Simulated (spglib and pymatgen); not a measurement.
# TmB₂Ru in Pnma

Space group Pnma (No. 62); a = 5.8579 Å, b = 5.2866 Å, c = 6.3144 Å, α = β = γ = 90.00°

```
atom  site  symmetry       x       y       z
----  ----  --------  ------  ------  ------
Tm      4c       .m.  0.0113  0.2500  0.3356
B       8d         1  0.1331  0.5838  0.0366
Ru      4c       .m.  0.1819  0.2500  0.8182
```

Question: Generate every atomic position in the conventional cell.

Answer: 16 atoms, in fractional coordinates:

```tsv
atom	x	y	z
Tm	0.0113	0.2500	0.3356
Tm	0.4887	0.7500	0.8356
Tm	0.5113	0.2500	0.1644
Tm	0.9887	0.7500	0.6644
B	0.1331	0.5838	0.0366
B	0.1331	0.9162	0.0366
B	0.3669	0.0838	0.5366
B	0.3669	0.4162	0.5366
B	0.6331	0.5838	0.4634
B	0.6331	0.9162	0.4634
B	0.8669	0.0838	0.9634
B	0.8669	0.4162	0.9634
Ru	0.1819	0.2500	0.8182
Ru	0.3181	0.7500	0.3182
Ru	0.6819	0.2500	0.6818
Ru	0.8181	0.7500	0.1818
```

The structure is the DFT-relaxed one (GGA, GGA+U or r2SCAN) of Materials Project entry mp-1188615. Worked out with spglib and pymatgen to 0.01 Å.
